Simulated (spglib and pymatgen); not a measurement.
```cif
data_O16Si4Sm8Te4
_chemical_formula_sum 'Sm8 Si4 Te4 O16'
_space_group_name_H-M_alt 'Pbcm'
_space_group_IT_number 57
_space_group_name_Hall '-P 2c 2b'
_cell_length_a 6.23394
_cell_length_b 7.09983
_cell_length_c 11.12551
_cell_angle_alpha 90.000
_cell_angle_beta 90.000
_cell_angle_gamma 90.000
loop_
_atom_site_label
_atom_site_type_symbol
_atom_site_symmetry_multiplicity
_atom_site_Wyckoff_symbol
_atom_site_fract_x
_atom_site_fract_y
_atom_site_fract_z
_atom_site_occupancy
Sm1 Sm 4 c 0.61223 0.25000 0.00000 1
Sm2 Sm 4 d 0.11195 0.03633 0.25000 1
Si1 Si 4 c 0.11347 0.25000 0.00000 1
Te1 Te 4 d 0.40399 0.41653 0.25000 1
O1 O 8 e 0.27002 0.07473 0.03497 1
O2 O 8 e 0.04986 0.76739 0.11592 1
```

Q: Do the factor-group analysis of the Γ-point phonons.

A: Point group mmm, 32 atoms in the primitive cell, 96 modes. Γ = 12Ag + 14B1g + 12B2g + 10B3g + 10Au + 12B1u + 14B2u + 12B3u. Acoustic: B1u + B2u + B3u. IR active: 11B1u + 13B2u + 11B3u. Raman active: 12Ag + 14B1g + 12B2g + 10B3g. Silent: 10Au. (Labels as in phonopy's character tables, standard setting.)

Coordinates from mp-6055 of the Materials Project (computed, not measured). (spglib and pymatgen; tolerance 0.01 Å.)
